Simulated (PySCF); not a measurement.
Gas-phase reaction: 2 AlH → 2 Al + H2

Computed with PySCF (xtb for GFN2) and rigid-rotor harmonic-oscillator thermochemistry at 1 bar. 'Table' is the NASA 1993 thermochemical table (part measured, part estimated). After a fit of one offset per element over all species, the range-separated, M06-2X, PBE0/def2-QZVP and CCSD(T)/def2-TZVPP enthalpies, where run, lie to one side of the table for AlH (-36 kJ/mol): a fault of the table's entry, another state or a shared error of the levels is possible; this was not checked at source. † marks an energy on the PBE0/def2-TZVP geometry and frequencies; other levels use their own. CCSD(T) freezes the core. Open shells (unrestricted): Al (multiplicity 2, electronic degeneracy 6); the rest are closed-shell singlets. GFN2 has no spin-polarisation term. Spin-orbit splitting is ignored; it lowers the true energy and changes the entropy of Al. CCSD(T) isn't extrapolated to the basis-set limit; its ΔH°(298 K) is 162.8 kJ in def2-SVP and 162.6 kJ in def2-TZVPP. The harmonic model lacks anharmonicity and excited electronic states, which grow with temperature; levels with a mode under 35 cm⁻¹ are left out. The table's entry may be an old estimate for AlH (not checked at source).

log10 K (1 bar standard state):

```json
[
 {"T (K)": "500", "table": "-10.2", "CCSD(T)/def2-TZVPP†": "-12.5", "GFN2-xTB": "-46.3", "HF/def2-TZVP†": "-6.0", "PBE/def2-TZVP†": "-11.4", "PBE0/def2-SVP†": "-12.1"},
 {"T (K)": "600", "table": "-7.7", "CCSD(T)/def2-TZVPP†": "-9.6", "GFN2-xTB": "-37.7", "HF/def2-TZVP†": "-4.2", "PBE/def2-TZVP†": "-8.7", "PBE0/def2-SVP†": "-9.3"},
 {"T (K)": "800", "table": "-4.6", "CCSD(T)/def2-TZVPP†": "-6.0", "GFN2-xTB": "-27.1", "HF/def2-TZVP†": "-1.9", "PBE/def2-TZVP†": "-5.3", "PBE0/def2-SVP†": "-5.7"},
 {"T (K)": "1800", "table": "0.7", "CCSD(T)/def2-TZVPP†": "0.1", "GFN2-xTB": "-9.3", "HF/def2-TZVP†": "1.9", "PBE/def2-TZVP†": "0.4", "PBE0/def2-SVP†": "0.2"},
 {"T (K)": "2500", "table": "1.9", "CCSD(T)/def2-TZVPP†": "1.4", "GFN2-xTB": "-5.3", "HF/def2-TZVP†": "2.7", "PBE/def2-TZVP†": "1.7", "PBE0/def2-SVP†": "1.5"}
]
```
Ten kJ in ΔG° is worth 1.04 decades in K at 500 K and 0.21 at 2500 K.
